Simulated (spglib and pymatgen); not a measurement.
Total pair distribution g(r) of the ideal crystal, all pairs weighted alike, broadened by a Gaussian of σ = 0.08 Å:

```tsv
r (Å)	g(r)
2.4	0.00
2.5	0.09
2.6	0.76
2.7	2.40
2.8	4.05
2.9	3.05
3.0	0.80
3.1	0.07
3.2	0.18
3.3	0.76
3.4	0.79
3.5	0.98
3.6	2.07
3.7	2.42
3.8	2.23
3.9	1.38
4.0	0.76
4.1	1.00
4.2	0.78
4.3	0.68
4.4	0.81
4.5	1.24
4.6	1.31
4.7	1.03
4.8	0.35
4.9	0.03
5.0	0.04
5.1	0.18
5.2	0.27
5.3	0.36
5.4	0.74
5.5	1.79
5.6	2.04
5.7	1.18
5.8	1.02
5.9	1.54
6.0	0.94
```

### Question
To which candidate does the pair distribution belong?
A) TaTe4, P4/mcc (No. 124), a = b = 6.6309 Å, c = 6.9303 Å, α = β = γ = 90.00°
B) TaTe2, C2/m (No. 12), a = 15.2351 Å, b = 3.6867 Å, c = 9.6519 Å, α = γ = 90.00°, β = 112.66°
C) HgTe, F-43m (No. 216), a = b = c = 6.5800 Å, α = β = γ = 90.00°
D) CdTe, F-43m (No. 216), a = b = c = 6.5642 Å, α = β = γ = 90.00°

### Answer
B, TaTe2, C2/m (No. 12), a = 15.2351 Å, b = 3.6867 Å, c = 9.6519 Å, α = γ = 90.00°, β = 112.66°

Other candidates: CdTe, DFT-relaxed, Materials Project mp-406; HgTe, DFT-relaxed, Materials Project mp-2730; TaTe4, DFT-relaxed, Materials Project mp-22817.

Coordinates from mp-601823 of the Materials Project (computed, not measured). Analysis: spglib and pymatgen, 0.01 Å.
